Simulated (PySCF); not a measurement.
Gas-phase reaction: InI₃ + 2 InCl₃ = 3 ICl + 3 InCl

Energies from PySCF, thermal terms from the rigid-rotor harmonic-oscillator model, ideal gas at 1 bar. † marks an energy on the PBE0/def2-TZVP geometry and frequencies; other levels use their own. MP2 and CCSD(T) freeze the core. All species are closed-shell singlets. I, In: scalar-relativistic def2 core potential, no spin-orbit coupling. MP2 isn't extrapolated to the basis-set limit. CCSD(T) isn't extrapolated to the basis-set limit.

```csv
level,"ΔH°(298 K), kJ"
BLYP/def2-TZVP†,497
CCSD(T)/def2-TZVPP†,?
HF/def2-TZVP†,?
MP2/def2-TZVPP†,753
PBE0/def2-TZVP,?
LDA/def2-TZVP†,697
```

### Question
Fill in the missing entries.

### Answer

- CCSD(T)/def2-TZVPP†, ΔH°(298 K), kJ: 716
- HF/def2-TZVP†, ΔH°(298 K), kJ: 754
- PBE0/def2-TZVP, ΔH°(298 K), kJ: 681
